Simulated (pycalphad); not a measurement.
CALPHAD calculation (pycalphad, COST 507 light-alloy database (1999)), 1 atm. These are 1990s assessments: newer ones move some temperatures and phases. Diffusion is slow at the low end, where real alloys seldom reach equilibrium.

Molar enthalpy of Al-50W (wt.%) in equilibrium (SER reference):

| T (K) | H (kJ/mol) | phases |
|---|---|---|
| 1850 | 55.80 | LIQUID |
| 1775 | 53.43 | LIQUID |
| 1700 | 51.06 | LIQUID |
| 1650 | 49.48 | LIQUID |
| 1625 | 48.69 | LIQUID |
| 1550 | 37.08 | LIQUID + AL4W |
| 1475 | 32.81 | AL4W + LIQUID |
| 1400 | 29.80 | AL4W + LIQUID |
| 1325 | 27.13 | AL4W + LIQUID |
| 1250 | 24.60 | AL4W + LIQUID |
| 1175 | 22.15 | AL4W + LIQUID |
| 1075 | 17.46 | AL5W + LIQUID |
| 1000 | 15.07 | AL5W + LIQUID |
| 950 | 10.84 | AL5W + AL12W |
| 925 | 10.02 | AL5W + AL12W |
| 850 | 7.62 | AL5W + AL12W |
| 775 | 5.33 | AL5W + AL12W |
| 700 | 3.13 | AL5W + AL12W |
| 625 | 0.99 | AL5W + AL12W |
| 550 | -1.09 | AL5W + AL12W |

Cooling from 1625 K to 950 K, across the freezing range, releases 37.9 kJ/mol, or 804 J/g. The slope is 32 J/(mol K) in the liquid and 33 J/(mol K) just below the solidus, where it includes any heat of precipitation. Liquidus 1606 K, solidus 969 K. Changes were sought between steps of 25 K, so a narrower field can be missed.

Database names, with the compositions (at.%) that they take in these runs: AL4W: Al 80 W 20; AL5W: Al 83 W 17; AL12W: Al 92 W 8.
